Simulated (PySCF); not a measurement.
Gas-phase reaction: 3 GeF₂ + 2 GeH₃ + 4 HF = 5 GeH₂F₂

Computed with PySCF and rigid-rotor harmonic-oscillator thermochemistry at 1 bar. † marks an energy on the PBE0/def2-TZVP geometry and frequencies. CCSD(T) freezes the core. Open shells (unrestricted): GeH₃ (multiplicity 2); the rest are closed-shell singlets. B3LYP is the form with VWN-RPA correlation. Ge: all electrons, no relativistic terms. GeH₃, GeH₂F₂: computed as isolated molecules; such fragments, hydroxides, amides, oligomers or adducts are transient or little studied in the gas. CCSD(T) isn't extrapolated to the basis-set limit; its ΔH°(298 K) is -653.9 kJ in def2-SVP and -638.0 kJ in def2-TZVPP. The harmonic model lacks anharmonicity and excited electronic states, which grow with temperature; levels with a mode under 35 cm⁻¹ are left out.

ΔH° and ΔS° at 298 K: B3LYP/def2-TZVP† -549 kJ, -581 J/K; BLYP/def2-TZVP† -484 kJ, -581 J/K; CCSD(T)/def2-SVP† -654 kJ, -581 J/K; CCSD(T)/def2-TZVPP† -638 kJ, -581 J/K.

Question: With the heat capacities included, give log10 K (1 bar) at 500, 1200, 1400, 1600, 2500 K from B3LYP/def2-TZVP†, BLYP/def2-TZVP†, CCSD(T)/def2-SVP†, CCSD(T)/def2-TZVPP†.

Answer: 
```tsv
T (K)	B3LYP/def2-TZVP†	BLYP/def2-TZVP†	CCSD(T)/def2-SVP†	CCSD(T)/def2-TZVPP†
500	26.9	20.1	37.9	36.2
1200	-6.3	-9.1	-1.7	-2.4
1400	-9.5	-11.9	-5.6	-6.2
1600	-11.9	-14.0	-8.5	-9.0
2500	-17.5	-18.9	-15.4	-15.7
```
